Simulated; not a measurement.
# ZrSeS (1T monolayer): converging the G0W0 gap

Wanted: a G0W0 gap for ZrSeS (1T monolayer) that is converged in bands and cutoff, or an estimate of the limit.

Calculated with an electronic-structure code; G0W0 on PBE, plane waves, PAW; PAW set soft_1.

## 1. Set-up

The cell holds 3 atoms: 1 Zr, 1 S and 1 Se. Cell: a = 3.707 Å, b = 3.707 Å, c = 29.300 Å, α = 90.0°, β = 90.0°, γ = 120.0°. Vacuum lies along c.

The structure was relaxed with PBE-D3(BJ). The runs that relaxed it are not among those shown. The Coulomb interaction is cut off across the vacuum.

## 2. 207 empty bands, screening to 41 eV

G0W0 replaces the xc potential by the self-energy, built once from these orbitals. Only a window of levels is corrected, while the sums run over the empty bands that the input names. This step takes PAW set soft_1 files.

Contents of input.yaml:

```yaml
crystal:
  lattice:
    - [3.7074480673, 0.0, 0.0]
    - [-1.8537240336, 3.2107442095, 0.0]
    - [0.0, 0.0, 29.3]
  atoms:
    - { symbol: Zr, position: [0.0, 0.0, 0.5041733808] }
    - { symbol: S, position: [0.3333333333, 0.6666666667, 0.5518576292] }
    - { symbol: Se, position: [0.6666666667, 0.3333333333, 0.4481423708] }
  periodic: [true, true, false]
kpoints:
  mp_grid: { grid: [6, 6, 1] }
hamiltonian:
  xc: pbe
  pseudopotentials: { kind: paw, paw: { folder: soft_1 } }
scf:
  occupations: { method: fixed }
gw:
  n_empty_bands: 207
  ecut_chi: 41
  qp_bands: [v2, c2]
  qp_kpoints: band_edges
  screening: { model: contour_deformation }
```

The run is started by

```
$ dft run input.yaml --threads 4 --pin off --max-ram 17510MiB --backend cpu --events-out ev --progress --plain --runs-dir out
```

Numbers of over 12 decimals in the logs are rounded to 6 here.

The log of the run:

```text
Engine: dft, x86_64-unknown-linux-gnu
Pseudopotentials: kind: paw
Pseudopotential: Zr, paw, valence charge 12, recommended cutoff 420 eV (normal), soft_1/Zr.paw
Pseudopotential: S, paw, valence charge 6, recommended cutoff 420 eV (normal), soft_1/S.paw
Pseudopotential: Se, paw, valence charge 16, recommended cutoff 420 eV (normal), soft_1/Se.paw
Functional definition: PBE
  parameter kappa = 0.804
  parameter beta = 0.066725
  exchange = pbe_x(kappa = kappa, mu = beta*pi^2/3)
  correlation = pbe_c(beta = beta)
Crystal: 3 atoms, lattice volume = 348.777 Å³
Basis set: ecut = 420 eV, 6865 PW (Γ)
Bands: 21, of which v1, the nominal top of the filled ones, is band 17 counted from 1 (16 counted from 0)
Symmetry: 6 space group operations
Space group: P3m1 (ITA 156), of the structure as read, at distance tolerance 7.0e-5 Å
k-points: 7 of 36 (time reversal used)
Non-local potential: Zr, projectors of the file, l = 0: 3, l = 1: 2, l = 2: 2, l = 3: 1
Non-local potential: S, projectors of the file, l = 0: 2, l = 1: 2, l = 2: 1
Non-local potential: Se, projectors of the file, l = 0: 2, l = 1: 2, l = 2: 3, l = 3: 1
PAW form: soft (Blöchl's): semilocal exchange-correlation on the pseudo side does not see the compensation charge
PAW one-centre angular grid: Zr, 590 points (default); XC on 64 Gauss nodes
PAW one-centre angular grid: S, 110 points (default); XC on 64 Gauss nodes
PAW one-centre angular grid: Se, 590 points (default); XC on 64 Gauss nodes
Initial density: superposition of atomic densities (neutral atoms: chi_scale 0, normalization atom)
Initial wavefunctions: pseudopotential atomic-orbital guess
Functional: x = pbe(κ = 0.804, μ = 0.219515), c = pbe(β = 0.066725)
SCF iter   1: F=—  HF=-10560.030421 eV  |F-HF|=—  |Δ(HF+E_count)|=         —  Δρ=2.03e-2  dr2=2.29e0  ethr=3.10e-3  ⟨swp⟩=7.1  Hψ=821  notcnv=0  defer=14
preconditioner: auto → none  [insulator: Δε(μ)=1.306 eV  Ē_g=8.249 eV  n_scr=16 (ndim 8)  ℏωp=8.0 eV  f_vac=0.759  ε∞_Penn≈1.9]
SCF iter   2: F=—  HF=-10559.500989 eV  |F-HF|=—  |Δ(HF+E_count)|=   5.29e-1  Δρ=1.09e-2  dr2=7.91e-1  ethr=3.10e-3  ⟨swp⟩=4.6  Hψ=418  notcnv=0  defer=14
SCF iter   3: F=—  HF=-10559.440320 eV  |F-HF|=—  |Δ(HF+E_count)|=   6.07e-2  Δρ=6.49e-3  dr2=4.45e-1  ethr=2.33e-3  ⟨swp⟩=4.1  Hψ=301  notcnv=0  defer=13
SCF iter   4: F=—  HF=-10559.382842 eV  |F-HF|=—  |Δ(HF+E_count)|=   5.75e-2  Δρ=3.67e-3  dr2=1.18e-1  ethr=1.31e-3  ⟨swp⟩=3.3  Hψ=239  notcnv=0  defer=14
SCF iter   5: F=—  HF=-10559.386250 eV  |F-HF|=—  |Δ(HF+E_count)|=   3.41e-3  Δρ=2.54e-3  dr2=1.63e-1  ethr=3.48e-4  ⟨swp⟩=3.6  Hψ=262  notcnv=0  defer=14
SCF iter   6: F=—  HF=-10559.375496 eV  |F-HF|=—  |Δ(HF+E_count)|=   1.08e-2  Δρ=1.43e-3  dr2=4.43e-2  ethr=3.48e-4  ⟨swp⟩=2.0  Hψ=207  notcnv=0  defer=14
SCF iter   7: F=—  HF=-10559.371894 eV  |F-HF|=—  |Δ(HF+E_count)|=   3.60e-3  Δρ=4.57e-4  dr2=3.62e-3  ethr=1.30e-4  ⟨swp⟩=2.7  Hψ=216  notcnv=0  defer=14
SCF iter   8: F=—  HF=-10559.371848 eV  |F-HF|=—  |Δ(HF+E_count)|=   4.62e-5  Δρ=9.06e-5  dr2=4.10e-5  ethr=1.06e-5  ⟨swp⟩=3.1  Hψ=256  notcnv=0  defer=14
SCF iter   9: F=—  HF=-10559.371861 eV  |F-HF|=—  |Δ(HF+E_count)|=   1.27e-5  Δρ=6.10e-5  dr2=4.54e-5  ethr=1.21e-7  ⟨swp⟩=3.9  Hψ=338  notcnv=0  defer=14
SCF iter  10: F=—  HF=-10559.371852 eV  |F-HF|=—  |Δ(HF+E_count)|=   9.07e-6  Δρ=7.34e-6  dr2=4.86e-7  ethr=1.21e-7  ⟨swp⟩=3.1  Hψ=241  notcnv=0  defer=14
SCF iter  11: F=-10559.371852 eV  HF=-10559.371852 eV  |F-HF|=8.04e-8  |Δ(HF+E_count)|=   1.10e-7  Δρ=2.74e-6  dr2=8.11e-8  ethr=2.94e-10  ⟨swp⟩=13.4  Hψ=921  notcnv=0
SCF 1 converged in 11 iterations: F = -10559.371852 eV  dr2 = 8.11e-8
  greatest PAW one-centre occupation: 1.000 electrons in one spin orbital (limit 2), on the Se atom at site 2 (counted from 0), in its partial waves of l = 2
NSCF: frozen V_eff on 7 k-points
G₀W₀ screening: q 1/7
[... further progress lines ...]
SCF converged after 11 iterations
Free energy (F): -10559.371852 eV
Harris-Foulkes:  -10559.371852 eV  (|F-HF|=8.04e-8)
Internal energy: -10559.371852 eV  (E = F + TS)
E sigma→0 (E₀):  -10559.371852 eV
Fermi energy:    -5.796291 eV
--- Per-component energies (eV) ---
  E_band       = -1003.311732
  E_kinetic    = 532.107674
  E_local      = -55188.836339  (includes V_loc(G=0)·N_el)
  E_nonlocal   = -247.324491
  E_hartree    = 27274.413232
  E_xc         = -329.538325
  E_vxc        = -356.811865  (∫ρ·V_xc dr)
  E_paw        = -5701.834050  (= ΣΔE_a)
  E_vpaw       = -291.269524  (= ΣTr[D̂ρ^β])
  E_aug_tail   = -0.000399  (compensation charges beyond the density's cutoff)
  E_ewald      = 23101.640846
  E_smearing   = -0.000000  (= −TS)
  E_closure    = 0.000000  (closes the sum)
  Σ components = -10559.371852   (vs F -10559.371852, Δ=0.00e0)
--- Band table (eV; the first three rows and the last of 7) ---
  k-point 0: bands = [... 13 lower, -8.6673, -7.0037, -5.7963, -5.7963, -4.5615, -4.5615, -3.7977, -1.0681]
  k-point 1: bands = [... 13 lower, -8.5487, -7.3789, -6.5609, -6.4262, -4.5761, -3.8020, -3.3786, -1.8839]
  k-point 2: bands = [... 13 lower, -8.5238, -8.4687, -6.9523, -6.8211, -4.9842, -3.1445, -2.8988, -1.1832]
  k-point 6: bands = [... 13 lower, -9.1770, -8.0535, -7.8328, -7.7638, -3.8009, -3.3116, -3.0545, -1.1836]
--- G₀W₀: contour deformation, 7 samples at zero and on the imaginary axis and 2 off it, 36 q-points, 207 empty bands' worth ---
  eigenvalues of the whole cell's RPA ε∞ on this k-mesh (on a slab, of 1 + 4πα/V) = 1.1633, 4.7090, 4.7090; static W/v taken at q = 0 is 0.431867
  gw.qp_kpoints: band_edges: 6 of 7 stored k-points solved, in 1 pass; an edge of the gap read off the rows below is read off those points alone
    valence top: of the k-points left out ik 5 came nearest to being solved in a further pass, in band 17 (counted from 1, as in the quasiparticle table): it holds the edge there only if its correction is more favourable than any solved in that band by at least 1.455 eV; those differ by 0.219 eV
    conduction bottom: of the k-points left out ik 5 came nearest to being solved in a further pass, in band 18 (counted from 1, as in the quasiparticle table): it holds the edge there only if its correction is more favourable than any solved in that band by at least 0.778 eV; those differ by 0.131 eV
    ik  band        ε_KS         Σx   Σc(E_QP)       V_xc       Z   E_QP_lin       E_QP  E_QP is
     0    16     -5.7963   -17.6052     1.7661   -15.7668  0.7030    -5.8689    -5.8686  root
     0    17     -5.7963   -17.6052     1.7661   -15.7668  0.7030    -5.8689    -5.8686  root
     0    18     -4.5615   -10.4963    -4.5636   -15.9370  0.6920    -3.6179    -3.6844  root
     0    19     -4.5615   -10.4963    -4.5636   -15.9370  0.6920    -3.6179    -3.6844  root
     1    16     -6.5609   -17.0708     2.2389   -14.6176  0.6890    -6.7779    -6.7751  root
     1    17     -6.4262   -16.9989     1.5754   -15.3444  0.6940    -6.5058    -6.5053  root
     1    18     -4.5761   -10.2987    -4.3043   -15.4196  0.6926    -3.7052    -3.7596  root
     1    19     -3.8020   -11.0263    -4.5982   -16.4799  0.6755    -2.8806    -2.9467  root
     2    16     -6.9523   -17.3340     2.3983   -14.7194  0.6793    -7.1715    -7.1685  root
     2    17     -6.8211   -17.3384     2.0346   -15.1435  0.6883    -6.9829    -6.9814  root
     2    18     -4.9842    -9.9621    -4.0011   -14.7198  0.6980    -4.1846    -4.2276  root
     2    19     -3.1445   -10.8859    -5.3706   -17.1795  0.6579    -2.1492    -2.2214  root
     3    16     -7.3026   -17.2586     2.5527   -14.4392  0.6721    -7.5738    -7.5692  root
     3    17     -6.8182   -17.5965     2.2561   -15.1451  0.6890    -7.0157    -7.0135  root
     3    18     -5.1548   -10.1106    -3.8357   -14.6925  0.6990    -4.3700    -4.4086  root
     3    19     -2.9257   -11.0795    -5.7750   -17.8324  0.6569    -1.8503    -1.9479  root
     4    16     -7.3720   -16.9481     2.0143   -14.8040  0.6724    -7.5034    -7.5019  root
     4    17     -6.6305   -17.5202     2.3320   -14.9892  0.6868    -6.8319    -6.8295  root
     4    18     -4.2534   -10.1302    -4.5891   -15.5360  0.6829    -3.3798    -3.4367  root
     4    19     -3.8280   -10.5007    -4.3009   -15.5946  0.6791    -2.9828    -3.0351  root
     6    16     -7.8328   -17.5228     2.5836   -14.7560  0.6500    -8.0192    -8.0160  root
     6    17     -7.7638   -17.4385     2.8700   -14.2767  0.6631    -8.0619    -8.0555  root
     6    18     -3.8009    -9.9911    -5.1498   -16.0038  0.6759    -2.8704    -2.9382  root
     6    19     -3.3116   -10.7309    -4.9664   -16.5672  0.6644    -2.3718    -2.4417  root
```

It took 41 s on 4 threads of AMD EPYC 7R13 (Zen 3), shared host; peak memory 2.1 GiB.

Numbers from this step:

- bands summed: 224
- plane waves in the screening matrix: 181
- q-points in the mesh: 36
- G0W0 gap on the mesh: 1.460 eV
- k of the valence top: 0, 0, 0
- k of the conduction bottom: 0, -0.5, 0
- starting gap on the mesh: 0.6415 eV
- Z at the valence top: 0.7030
- Z at the conduction bottom: 0.6990
- least direct G0W0 gap on the computed points: 2.184 eV

The gap on the mesh goes from 0.64 eV to 1.46 eV, a correction of +0.82 eV. Between the two edge states, bare exchange in place of the xc potential would open the gap by 6.42 eV, and correlation takes back 5.60 eV.

## 3. 514 empty bands, screening to 75 eV

Another rung: the empty bands reach about as high as the screening cutoff, so the two stay in balance.

input.yaml, as its differences from that of step 2:

```diff
@@ -17,5 +17,6 @@
   occupations: { method: fixed }
+  convergence: { dr2_threshold: 1.0e-10 }
 gw:
-  n_empty_bands: 207
-  ecut_chi: 41
+  n_empty_bands: 514
+  ecut_chi: 75.0
   qp_bands: [v2, c2]
```

The log of the run:

```text
[...]
Crystal: 3 atoms, lattice volume = 348.777 Å³
Basis set: ecut = 420 eV, 6865 PW (Γ)
Bands: 21, of which v1, the nominal top of the filled ones, is band 17 counted from 1 (16 counted from 0)
[... 1 set-up line left out ...]
[...]
k-points: 7 of 36 (time reversal used)
[...]
SCF iter   1: F=—  HF=-10560.030421 eV  |F-HF|=—  |Δ(HF+E_count)|=         —  Δρ=2.03e-2  dr2=2.29e0  ethr=3.10e-3  ⟨swp⟩=7.1  Hψ=821  notcnv=0  defer=14
[...]
SCF iter  15: F=-10559.371852 eV  HF=-10559.371852 eV  |F-HF|=9.09e-12  |Δ(HF+E_count)|=  5.09e-11  Δρ=3.70e-8  dr2=9.69e-12  ethr=1.00e-12  ⟨swp⟩=10.9  Hψ=744  notcnv=0
SCF 1 converged in 15 iterations: F = -10559.371852 eV  dr2 = 9.69e-12
[...]
NSCF: frozen V_eff on 7 k-points
G₀W₀ screening: q 1/7
[... further progress lines ...]
SCF converged after 15 iterations
Free energy (F): -10559.371852 eV
[...]
Internal energy: -10559.371852 eV  (E = F + TS)
E sigma→0 (E₀):  -10559.371852 eV
Fermi energy:    -5.796211 eV
[...]
--- Band table (eV; the first three rows and the last of 7) ---
  k-point 0: bands = [... 13 lower, -8.6672, -7.0036, -5.7962, -5.7962, -4.5614, -4.5614, -3.7976, -1.0681]
  k-point 1: bands = [... 13 lower, -8.5486, -7.3789, -6.5608, -6.4262, -4.5761, -3.8020, -3.3785, -1.8839]
  k-point 2: bands = [... 13 lower, -8.5238, -8.4687, -6.9522, -6.8210, -4.9842, -3.1445, -2.8987, -1.1831]
  k-point 6: bands = [... 13 lower, -9.1769, -8.0534, -7.8328, -7.7637, -3.8009, -3.3115, -3.0544, -1.1836]
[...]
bands read: the sum over 531 bands ends inside a degenerate multiplet in 1 slot, whose members it reads at an even weight; the widest, k=0: bands 531 to 532 (counted from 1) at 1/2 each
[...]
0    16     -5.7962   -17.6052     1.4773   -15.7667  0.6958    -6.1647    -6.1573  root
     0    17     -5.7962   -17.6052     1.4773   -15.7667  0.6958    -6.1647    -6.1573  root
     0    18     -4.5614   -10.4964    -4.7881   -15.9370  0.6866    -3.8765    -3.9089  root
     0    19     -4.5614   -10.4964    -4.7881   -15.9370  0.6866    -3.8765    -3.9089  root
     1    16     -6.5608   -17.0707     1.9989   -14.6175  0.6820    -7.0292    -7.0151  root
     1    17     -6.4262   -16.9989     1.3121   -15.3444  0.6875    -6.7754    -6.7685  root
     1    18     -4.5761   -10.2988    -4.5250   -15.4196  0.6874    -3.9537    -3.9802  root
     1    19     -3.8020   -11.0264    -4.8398   -16.4799  0.6702    -3.1586    -3.1883  root
[...]
6    16     -7.8328   -17.5228     2.3647   -14.7560  0.6430    -8.2497    -8.2349  root
     6    17     -7.7637   -17.4385     2.6664   -14.2767  0.6564    -8.2787    -8.2591  root
     6    18     -3.8009    -9.9912    -5.3725   -16.0038  0.6719    -3.1275    -3.1607  root
     6    19     -3.3115   -10.7309    -5.2062   -16.5672  0.6582    -2.6487    -2.6815  root
```

Wall time 3.8 min (4 threads); peak memory 5.6 GiB.

Numbers from this step:

```
bands summed                                 : 531
plane waves in the screening matrix          : 539
q-points in the mesh                         : 36
G0W0 gap on the mesh                         : 1.540 eV
k of the valence top                         : 0, 0, 0
k of the conduction bottom                   : 0, -0.5, 0
starting gap on the mesh                     : 0.6415 eV
Z at the valence top                         : 0.6958
Z at the conduction bottom                   : 0.6940
least direct G0W0 gap on the computed points : 2.248 eV
```

Against the run with 6×6×1 mesh, 207 empty bands, screening to 41 eV, PAW set soft_1 files, the gap moves by +0.08 eV.

## 4. Side by side

Times are wall times on 4 threads of AMD EPYC 7R13 (Zen 3), shared host, good to a factor of about two.

| mesh | files | frequency | bands summed | cutoff (eV) | start (eV) | G0W0 (eV) | time | host memory (GiB) |
| --- | --- | --- | --- | --- | --- | --- | --- | --- |
| 6×6×1 | PAW set soft_1 | contour deformation | 224 | 41 | 0.642 | 1.460 | 41 s | 2.1 |
| 6×6×1 | PAW set soft_1 | contour deformation | 531 | 75 | 0.641 | 1.540 | 3.8 min | 5.6 |

The parts of the quasiparticle energy at the two band edges (eV; QP = start + Σx + Σc − Vxc):

| run | edge | start | Σx | Σc | Vxc | Z | QP |
| --- | --- | --- | --- | --- | --- | --- | --- |
| 224 bands | valence top | -5.80 | -17.61 | 1.77 | -15.77 | 0.70 | -5.87 |
| 224 bands | conduction bottom | -5.15 | -10.11 | -3.84 | -14.69 | 0.70 | -4.41 |
| 531 bands | valence top | -5.80 | -17.61 | 1.48 | -15.77 | 0.70 | -6.16 |
| 531 bands | conduction bottom | -5.15 | -10.11 | -4.04 | -14.69 | 0.69 | -4.62 |

## 5. Outcome

```
224 bands, 41 eV                    : 1.460 eV
531 bands, 75 eV                    : 1.540 eV
estimated limit in bands and cutoff : 1.60 eV
mesh and start                      : 6×6×1, PBE
```

A line in one over the bands through the two rungs gives 1.60 eV, +0.06 eV from the top rung; with two points alone it is an unchecked estimate. The rungs stand 0.14 eV (224 bands) and 0.06 eV (531 bands) from it. From 224 to 531 bands the gap moves by +0.08 eV while the time grows 5.5-fold. Σc changes by −0.29 eV at the valence top and −0.21 eV at the conduction bottom, so the levels themselves move more than the gap between them. The mesh in the plane is coarse for a sheet; gap and any exciton binding can still move on denser ones. The many-body steps are scalar-relativistic: spin-orbit coupling is not in them.

[Paths, hosts, dates, memory and timing lines, banners, echoed tables and standing remarks are left out of the program output.]

[Logs are printed without paths, hosts, clocks, repeated set-up lines and the standing remarks that a program may print on its own settings, such as how far it seeks lower states.]

[Runs of the session that timed out or met a known fault of the program may be left out.]

[Cells called generated may have been cut or substituted from an entry of the Crystallography Open Database or the Materials Project.]

[Hosts, paths, dates, database ids (printed as entryN), source tags and the programs' standing remarks are cut or masked in the printed files.]
